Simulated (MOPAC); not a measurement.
Input file for MOPAC: PM3 on C3H6O (SMILES CCC=O), a point of a torsion scan.

```
PM3 1SCF PRECISE CHARGE=0 THREADS=1
C3H6O

C     -1.11227599 1    -0.25748455 1     0.06854740 1
C      0.13324609 1     0.61308987 1    -0.12419706 1
C      1.34815462 1    -0.26073223 1    -0.00312060 1
O      1.98283653 1    -0.69765422 1    -0.91987855 1
H     -1.09722878 1    -0.73818023 1     1.04454588 1
H     -2.00791210 1     0.35412006 1    -0.00300173 1
H     -1.15445465 1    -1.02818018 1    -0.69717555 1
H      0.11062327 1     1.07113379 1    -1.11402870 1
H      0.16235611 1     1.39069616 1     0.64029468 1
H      1.59643023 1    -0.53352676 1     1.04301249 1
```

The log:

```
*******************************************************************************
 **                                                                           **
 **                              MOPAC v23.2.5                                **
 **                                                                           **
 *******************************************************************************
 ** MOPAC's Digital Object Identifier: https://doi.org/10.5281/zenodo.6511958 **
 **                                                                           **
 ** Please cite the open-source release paper for use of this MOPAC version:  **
 ** J. E. Moussa and J. J. P. Stewart (2026)                                  **
 ** MOPAC: An open-source semiempirical molecular orbital program             **
 ** J. Open Source Softw., 11(119), 8025, https://doi.org/10.21105/joss.08025 **
 *******************************************************************************

                              PM3 CALCULATION RESULTS

 *******************************************************************************
 *  PM3        - The PM3 Hamiltonian to be used
 *
 *
 *
 *                 CHARGE ON SYSTEM = 0
 *
 *
 *
 *  PRECISE    - TIGHTER CRITERIA TO BE USED
 *  1SCF       - DO 1 SCF AND THEN STOP
 *  THREADS=1  - MULTI-THREADING NOT USED
 *  T=         - A TIME OF 172800.0 SECONDS REQUESTED
 *  DUMP=N     - RESTART FILE WRITTEN EVERY 7200.0 SECONDS REQUESTED
 *******************************************************************************
PM3 1SCF PRECISE CHARGE=0 THREADS=1
 C3H6O

   ATOM   CHEMICAL          X               Y               Z
  NUMBER   SYMBOL      (ANGSTROMS)     (ANGSTROMS)     (ANGSTROMS)

     1       C         -1.11227599  *  -0.25748455  *   0.06854740  *
     2       C          0.13324609  *   0.61308987  *  -0.12419706  *
     3       C          1.34815462  *  -0.26073223  *  -0.00312060  *
     4       O          1.98283653  *  -0.69765422  *  -0.91987855  *
     5       H         -1.09722878  *  -0.73818023  *   1.04454588  *
     6       H         -2.00791210  *   0.35412006  *  -0.00300173  *
     7       H         -1.15445465  *  -1.02818018  *  -0.69717555  *
     8       H          0.11062327  *   1.07113379  *  -1.11402870  *
     9       H          0.16235611  *   1.39069616  *   0.64029468  *
    10       H          1.59643023  *  -0.53352676  *   1.04301249  *



          CARTESIAN COORDINATES

    NO.       ATOM           X           Y           Z

     1         C         -1.1123     -0.2575      0.0685
     2         C          0.1332      0.6131     -0.1242
     3         C          1.3482     -0.2607     -0.0031
     4         O          1.9828     -0.6977     -0.9199
     5         H         -1.0972     -0.7382      1.0445
     6         H         -2.0079      0.3541     -0.0030
     7         H         -1.1545     -1.0282     -0.6972
     8         H          0.1106      1.0711     -1.1140
     9         H          0.1624      1.3907      0.6403
    10         H          1.5964     -0.5335      1.0430

  H: (PM3): J. J. P. STEWART, J. COMP. CHEM. 10, 209 (1989).
  C: (PM3): J. J. P. STEWART, J. COMP. CHEM. 10, 209 (1989).
  O: (PM3): J. J. P. STEWART, J. COMP. CHEM. 10, 209 (1989).

           Empirical Formula: C3 H6 O  =    10 atoms



      MOLECULAR POINT GROUP   :   C1


      RHF CALCULATION, NO. OF DOUBLY OCCUPIED LEVELS = 12


 -------------------------------------------------------------------------------
 PM3 1SCF PRECISE CHARGE=0 THREADS=1
 C3H6O



     1SCF WAS SPECIFIED, SO BFGS WAS NOT USED
     SCF FIELD WAS ACHIEVED


                              PM3 CALCULATION
                                                       MOPAC v23.2.5 Linux




          FINAL HEAT OF FORMATION =        -47.70954 KCAL/MOL =    -199.61672 KJ/MOL


          COSMO AREA              =        101.15 SQUARE ANGSTROMS
          COSMO VOLUME            =         84.77 CUBIC ANGSTROMS

          IONIZATION POTENTIAL    =         10.577093 EV
          HOMO LUMO ENERGIES (EV) =        -10.577  0.877
          NO. OF FILLED LEVELS    =         12
          MOLECULAR WEIGHT        =         58.0798         POINT GROUP:  C1

          MOLECULAR DIMENSIONS (Angstroms)

            Atom       Atom       Distance
            H     6    O     4     4.22764
            H     9    H     7     3.04146
            H    10    H     8     2.76221


          SCF CALCULATIONS        =          1





   ATOM   CHEMICAL          X               Y               Z
  NUMBER   SYMBOL      (ANGSTROMS)     (ANGSTROMS)     (ANGSTROMS)

     1       C         -1.11227599  *  -0.25748455  *   0.06854740  *
     2       C          0.13324609  *   0.61308987  *  -0.12419706  *
     3       C          1.34815462  *  -0.26073223  *  -0.00312060  *
     4       O          1.98283653  *  -0.69765422  *  -0.91987855  *
     5       H         -1.09722878  *  -0.73818023  *   1.04454588  *
     6       H         -2.00791210  *   0.35412006  *  -0.00300173  *
     7       H         -1.15445465  *  -1.02818018  *  -0.69717555  *
     8       H          0.11062327  *   1.07113379  *  -1.11402870  *
     9       H          0.16235611  *   1.39069616  *   0.64029468  *
    10       H          1.59643023  *  -0.53352676  *   1.04301249  *

                             CARTESIAN COORDINATES

   1    C       -1.112275990    -0.257484550     0.068547400
   2    C        0.133246090     0.613089870    -0.124197060
   3    C        1.348154620    -0.260732230    -0.003120600
   4    O        1.982836530    -0.697654220    -0.919878550
   5    H       -1.097228780    -0.738180230     1.044545880
   6    H       -2.007912100     0.354120060    -0.003001730
   7    H       -1.154454650    -1.028180180    -0.697175550
   8    H        0.110623270     1.071133790    -1.114028700
   9    H        0.162356110     1.390696160     0.640294680
  10    H        1.596430230    -0.533526760     1.043012490


           Empirical Formula: C3 H6 O  =    10 atoms



      MOLECULAR POINT GROUP   :   C1


                  EIGENVALUES
 -39.08496 -34.15624 -24.94952 -20.70771 -17.44209 -16.43849 -15.28023 -14.81819
 -13.48880 -13.22161 -12.45362 -10.57709   0.87714   2.60217   3.41537   3.60667
   3.87591   4.07861   4.28035   4.42274   4.64726   6.88536


              NET ATOMIC CHARGES AND DIPOLE CONTRIBUTIONS

  ATOM NO.   TYPE          CHARGE      No. of ELECS.   s-Pop       p-Pop
    1          C          -0.094448        4.0944     1.13405     2.96040
    2          C          -0.187819        4.1878     1.17201     3.01581
    3          C           0.280770        3.7192     1.19904     2.52019
    4          O          -0.304340        6.3043     1.85537     4.44897
    5          H           0.038889        0.9611     0.96111
    6          H           0.043982        0.9560     0.95602
    7          H           0.046723        0.9533     0.95328
    8          H           0.074287        0.9257     0.92571
    9          H           0.069072        0.9309     0.93093
   10          H           0.032884        0.9671     0.96712
 DIPOLE           X         Y         Z       TOTAL
 POINT-CHG.    -1.239     0.697     1.439     2.023
 HYBRID        -0.228     0.176     0.239     0.374
 SUM           -1.467     0.874     1.678     2.394


          ATOMIC ORBITAL ELECTRON POPULATIONS

     Atom    s        px        py        pz
    1  C   1.13405   0.95927   0.99095   1.01019
    2  C   1.17201   0.97882   0.99954   1.03744
    3  C   1.19904   0.82798   0.78064   0.91157
    4  O   1.85537   1.49314   1.42822   1.52761
    5  H   0.96111
    6  H   0.95602
    7  H   0.95328
    8  H   0.92571
    9  H   0.93093
   10  H   0.96712

 **********************
 *                    *
 * JOB ENDED NORMALLY *
 *                    *
 **********************




 == MOPAC DONE ==
```

The run finished.

Cost: roughly 0.020 core-seconds.
